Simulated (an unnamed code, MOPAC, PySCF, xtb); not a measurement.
Dissociation curve of CH₄O, SMILES CO. The C1–H6 bond (C1 also carries H, H, O; H6 carries nothing else) is varied alone, starting from the PBE0/def2-TZVP optimised geometry. Each curve is given relative to its own lowest point near equilibrium.

```tsv
R / Å	A	B	C	D
0.81	264.7	246.7	245.1	127.0
0.87	147.4	130.6	132.4	76.5
0.93	72.5	60.1	61.8	40.0
0.98	34.0	25.7	26.6	19.1
1.01	18.9	13.0	13.4	10.4
1.06	4.2	1.9	1.8	1.8
1.09	0.5	0.0	0.0	0.0
1.12	0.0	1.0	1.3	0.4
1.16	3.3	6.0	6.9	4.3
1.19	8.1	11.9	13.6	9.4
1.26	25.6	31.6	35.3	28.0
1.37	63.7	73.6	80.5	71.9
1.47	103.7	118.0	127.4	122.4
1.64	172.4	196.6	209.7	219.6
1.80	231.3	268.0	283.9	312.7
1.98	286.6	340.9	352.8	409.8
2.20	337.3	416.2	402.9	511.1
2.39	367.5	468.4	427.2	582.1
2.65	393.2	522.4	445.3	657.2
2.94	407.8	563.3	455.0	717.2
3.29	415.3	593.1	460.2	766.2
3.80	418.7	—	463.1	810.9
```

Energies in kJ/mol.

Problem. Match the curves with the methods CASSCF(2,2)/cc-pVDZ in the unnamed code; xtb with GFN1-xTB; PM6, restricted, heats of formation run with MOPAC; PySCF with unrestricted BHandHLYP/cc-pVDZ.

Solution. A is CASSCF(2,2); B is GFN1-xTB; C is UKS-BHandHLYP; D is PM6.

Dashes: no converged value, or the column stops at the first point that the program doubted or that broke a chosen test of continuity, which isn't proof of a fault.

The restricted form behind PM6 keeps the bonding electrons paired and can't separate into open-shell fragments. The unrestricted determinant behind UKS-BHandHLYP is spin-contaminated at 1.98 to 3.80 Å (<S²> up to 1.0, against 0.00 for a pure singlet).
